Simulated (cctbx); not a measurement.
## A disordered crystal of nominal Ni7Sn3

Cell a = 6.6980 Å, b = 6.7740 Å, c = 8.0390 Å, α = 102.73°, β = 104.11°, γ = 113.22°; space group P-1 (no. 2); nominal formula Ni7Sn3.

Simulated single-crystal data (cctbx): Cu Kα, λ = 1.54184 Å, to d = 0.83 Å, 95 % of the full sphere, strongest reflection 20000 counts, noise from counting, a 6 % proportional error and a noise floor of 2 counts (s.d.); no absorption, and some extinction, which the refinements don't model.

With every site full:

```text
Rint 0.038, 1097 unique reflections to 0.83 A
cycle     R1     wR2    GooF  max shift (A)
   1  0.0598  0.1626   2.417   0.00304
   2  0.0275  0.0702   1.044   0.00001
final R1 0.0275 wR2 0.0702 GooF 1.044  parameters 93  data/parameter 11.8
atom        x        y        z      Ueq    occ   su(xyz)  su(Uiso or U11)
Sn1    0.15791  0.02349  0.37527   0.0251  1.000  0.00009  0.0003
Sn2    0.10620  0.46121  0.22547   0.0249  1.000  0.00009  0.0003
Sn3    0.49916  0.26907  0.12959   0.0236  1.000  0.00009  0.0003
Ni1    0.71924  0.17519  0.88987   0.0285  1.000  0.00026  0.0007
Ni2    0.90170  0.61637  0.44488   0.0294  1.000  0.00026  0.0008
Ni3    0.82536  0.64824  0.10222   0.0278  1.000  0.00026  0.0008
Ni4    0.56072  0.69410  0.26221   0.0292  1.000  0.00025  0.0007
Ni5    0.38588  0.82809  0.54977   0.0226  1.000  0.00023  0.0007
Ni6    0.23491  0.93859  0.78619   0.0291  1.000  0.00026  0.0008
Ni7    0.00000  0.00000  0.00000   0.0245  1.000  0.00000  0.0010
Ni8    0.50000  0.50000  0.50000   0.0247  1.000  0.00000  0.0010
difference map: max 0.98 min -2.04 rms 0.36
Q1    0.1204  0.6998  0.3865    2    1.01  1.58 A from Ni2
Q2    0.3555  0.0934  0.8524    2    1.00  0.95 A from Ni6
Q3    0.2879  0.5187  0.1143    2    1.00  1.64 A from Ni3
Q4    0.1826  0.1923  0.7661    2    0.94  1.36 A from Ni3
Q5    0.1006  0.2374  0.3662    2    0.94  1.63 A from Ni2
Q6    0.3425  0.5347  0.7065    2    0.93  1.44 A from Sn3
```

With the occupancies of the suspect sites free, each still typed as its main element:

```text
Rint 0.038, 1097 unique reflections to 0.83 A
cycle     R1     wR2    GooF  max shift (A)
   1  0.1028  0.2424   3.605   0.00132
   3  0.0253  0.0637   0.948   0.00003
final R1 0.0253 wR2 0.0637 GooF 0.947  parameters 94  data/parameter 11.7
atom        x        y        z      Ueq    occ   su(xyz)  su(Uiso or U11)
Sn1    0.15792  0.02348  0.37524   0.0252  1.000  0.00008  0.0003
Sn2    0.10623  0.46122  0.22547   0.0251  1.000  0.00008  0.0003
Sn3    0.49918  0.26907  0.12958   0.0237  1.000  0.00008  0.0003
Ni1    0.71946  0.17544  0.88997   0.0226  0.907  0.00024  0.0008
Ni2    0.90158  0.61640  0.44484   0.0298  1.000  0.00024  0.0007
Ni3    0.82544  0.64827  0.10231   0.0280  1.000  0.00024  0.0007
Ni4    0.56073  0.69411  0.26216   0.0295  1.000  0.00023  0.0007
Ni5    0.38602  0.82817  0.54982   0.0228  1.000  0.00021  0.0006
Ni6    0.23484  0.93860  0.78612   0.0294  1.000  0.00024  0.0007
Ni7    0.00000  0.00000  0.00000   0.0247  1.000  0.00000  0.0009
Ni8    0.50000  0.50000  0.50000   0.0248  1.000  0.00000  0.0009
su of occupancy Ni1: 0.006
difference map: max 0.97 min -1.27 rms 0.33
Q1    0.1201  0.6985  0.3901    2    1.00  1.56 A from Ni2
Q2    0.1832  0.1916  0.7663    2    0.96  1.37 A from Ni3
Q3    0.2797  0.5081  0.1060    2    0.96  1.57 A from Ni3
Q4    0.4815  0.0135  0.2993    2    0.95  1.25 A from Ni5
Q5    0.3403  0.5329  0.7102    2    0.94  1.43 A from Sn3
Q6    0.0977  0.2362  0.3668    2    0.92  1.62 A from Ni2
```

**Question.** What is the disorder?

X-rays count electrons. Ni1 refines to 0.907(0.006), or 25.4 electrons; the site truly holds 0.9 Ni, 25.2 electrons, which is 0.900 of Ni. A value under 1 can't tell vacancies from a lighter guest, and one over 1 needs a heavier guest; chemistry or a second radiation must settle which. Occupancy correlates with U and the scale, so the match is approximate.

Freeing them takes R1 from 0.0275 to 0.0253 and GooF from 1.04 to 0.95.

The model is made up (kin elements in a known structure type, no relaxation), so it says nothing on whether the phase exists.

Measured cost of the runs behind these results (cctbx, Ni7Sn3), all on 1 thread of Arm Neoverse N1, shared host:

| run | wall time |
| --- | --- |
| refinement (altered settings) | 0.49 s |
| refinement | 0.53 s |

[Middle refinement cycles are left out of these outputs.]

[Logs are printed without paths, hosts, clocks, repeated set-up lines and the standing remarks that a program may print on its own settings, such as how far it seeks lower states.]
